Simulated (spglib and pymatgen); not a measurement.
Space group Pnma (No. 62); a = 12.215 Å, b = 8.913 Å, c = 9.049 Å, α = 90.00°, β = 90.00°, γ = 90.00°

| atom | site | symmetry | x | y | z |
|---|---|---|---|---|---|
| Ba | 8d | 1 | 0.3236 | 0.0073 | 0.3777 |
| Fe | 4c | .m. | 0.0949 | 0.2500 | 0.1727 |
| Sb | 4c | .m. | 0.0223 | 0.2500 | 0.5165 |
| S | 8d | 1 | 0.0545 | 0.0499 | 0.3208 |
| S | 4c | .m. | 0.2098 | 0.2500 | 0.6160 |
| S | 4c | .m. | 0.2724 | 0.2500 | 0.1147 |
| S | 4c | .m. | 0.0057 | 0.7500 | 0.0300 |

Question: List the strongest reflections for neutron radiation (λ = 1.5401 Å).

Answer: Simulated powder pattern, neutron, λ = 1.5401 Å (kinematic, ideal powder, no thermal factors, coherent scattering alone; the 30 strongest lines at most, above 1 %, up to 2θ = 90°):

```json
[
 {"2θ (°)": "13.93", "d (Å)": "6.350", "I/Imax (%)": "42", "hkl": "(011)"},
 {"2θ (°)": "17.58", "d (Å)": "5.038", "I/Imax (%)": "42", "hkl": "(210)"},
 {"2θ (°)": "23.19", "d (Å)": "3.831", "I/Imax (%)": "12", "hkl": "(112)"},
 {"2θ (°)": "23.94", "d (Å)": "3.713", "I/Imax (%)": "15", "hkl": "(301)"},
 {"2θ (°)": "24.70", "d (Å)": "3.600", "I/Imax (%)": "13", "hkl": "(220)"},
 {"2θ (°)": "26.62", "d (Å)": "3.345", "I/Imax (%)": "24", "hkl": "(221)"},
 {"2θ (°)": "29.03", "d (Å)": "3.073", "I/Imax (%)": "100", "hkl": "(122)"},
 {"2θ (°)": "30.87", "d (Å)": "2.893", "I/Imax (%)": "43", "hkl": "(401)"},
 {"2θ (°)": "31.73", "d (Å)": "2.817", "I/Imax (%)": "12", "hkl": "(222)"},
 {"2θ (°)": "36.68", "d (Å)": "2.447", "I/Imax (%)": "20", "hkl": "(123)"},
 {"2θ (°)": "36.89", "d (Å)": "2.434", "I/Imax (%)": "14", "hkl": "(132)"},
 {"2θ (°)": "38.45", "d (Å)": "2.339", "I/Imax (%)": "14", "hkl": "(313)"},
 {"2θ (°)": "40.43", "d (Å)": "2.228", "I/Imax (%)": "41", "hkl": "(040)"},
 {"2θ (°)": "40.96", "d (Å)": "2.201", "I/Imax (%)": "19", "hkl": "(422)"},
 {"2θ (°)": "42.40", "d (Å)": "2.129", "I/Imax (%)": "15", "hkl": "(323)"},
 {"2θ (°)": "42.57", "d (Å)": "2.121", "I/Imax (%)": "15", "hkl": "(204)"},
 {"2θ (°)": "43.36", "d (Å)": "2.085", "I/Imax (%)": "26", "hkl": "(521)"},
 {"2θ (°)": "48.41", "d (Å)": "1.878", "I/Imax (%)": "22", "hkl": "(333)"},
 {"2θ (°)": "50.43", "d (Å)": "1.808", "I/Imax (%)": "14", "hkl": "(324)"},
 {"2θ (°)": "51.72", "d (Å)": "1.765", "I/Imax (%)": "23", "hkl": "(441)"},
 {"2θ (°)": "52.32", "d (Å)": "1.747", "I/Imax (%)": "21", "hkl": "(523)"},
 {"2θ (°)": "56.46", "d (Å)": "1.628", "I/Imax (%)": "14", "hkl": "(702)"},
 {"2θ (°)": "59.56", "d (Å)": "1.550", "I/Imax (%)": "11", "hkl": "(325)+(434)"},
 {"2θ (°)": "60.16", "d (Å)": "1.536", "I/Imax (%)": "18", "hkl": "(244)"},
 {"2θ (°)": "65.01", "d (Å)": "1.433", "I/Imax (%)": "23", "hkl": "(624)"},
 {"2θ (°)": "66.63", "d (Å)": "1.402", "I/Imax (%)": "20", "hkl": "(162)"},
 {"2θ (°)": "71.72", "d (Å)": "1.315", "I/Imax (%)": "16", "hkl": "(742)"},
 {"2θ (°)": "74.22", "d (Å)": "1.276", "I/Imax (%)": "12", "hkl": "(445)"},
 {"2θ (°)": "88.35", "d (Å)": "1.105", "I/Imax (%)": "14", "hkl": "(437)+(174)"},
 {"2θ (°)": "88.87", "d (Å)": "1.100", "I/Imax (%)": "12", "hkl": "(247)"}
]
```

The structure is the DFT-relaxed one (GGA, GGA+U or r2SCAN) of Materials Project entry mp-1199946. Worked out with spglib and pymatgen to 0.01 Å.
